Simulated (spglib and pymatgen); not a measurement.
## RbSrCl3 in P4/mbm

Space group P4/mbm (No. 127); a = b = 7.7344 Å, c = 5.7158 Å, α = β = γ = 90.00°

```json
[
 {"atom": "Rb", "site": "2d", "symmetry": "m.mm", "x": "0.0000", "y": "0.5000", "z": "0.0000"},
 {"atom": "Sr", "site": "2b", "symmetry": "4/m..", "x": "0.5000", "y": "0.5000", "z": "0.5000"},
 {"atom": "Cl", "site": "2a", "symmetry": "4/m..", "x": "0.0000", "y": "0.0000", "z": "0.0000"},
 {"atom": "Cl", "site": "4h", "symmetry": "m.2m", "x": "0.1732", "y": "0.3268", "z": "0.5000"}
]
```

Question: Generate every atomic position in the conventional cell.

Answer: 10 atoms, in fractional coordinates:

```json
[
 {"atom": "Rb", "x": "0.0000", "y": "0.5000", "z": "0.0000"},
 {"atom": "Rb", "x": "0.5000", "y": "0.0000", "z": "0.0000"},
 {"atom": "Sr", "x": "0.0000", "y": "0.0000", "z": "0.5000"},
 {"atom": "Sr", "x": "0.5000", "y": "0.5000", "z": "0.5000"},
 {"atom": "Cl", "x": "0.0000", "y": "0.0000", "z": "0.0000"},
 {"atom": "Cl", "x": "0.5000", "y": "0.5000", "z": "0.0000"},
 {"atom": "Cl", "x": "0.1732", "y": "0.3268", "z": "0.5000"},
 {"atom": "Cl", "x": "0.3268", "y": "0.8268", "z": "0.5000"},
 {"atom": "Cl", "x": "0.6732", "y": "0.1732", "z": "0.5000"},
 {"atom": "Cl", "x": "0.8268", "y": "0.6732", "z": "0.5000"}
]
```

Coordinates from mp-1209111 of the Materials Project (computed, not measured). By spglib and pymatgen, symprec 0.01 Å.
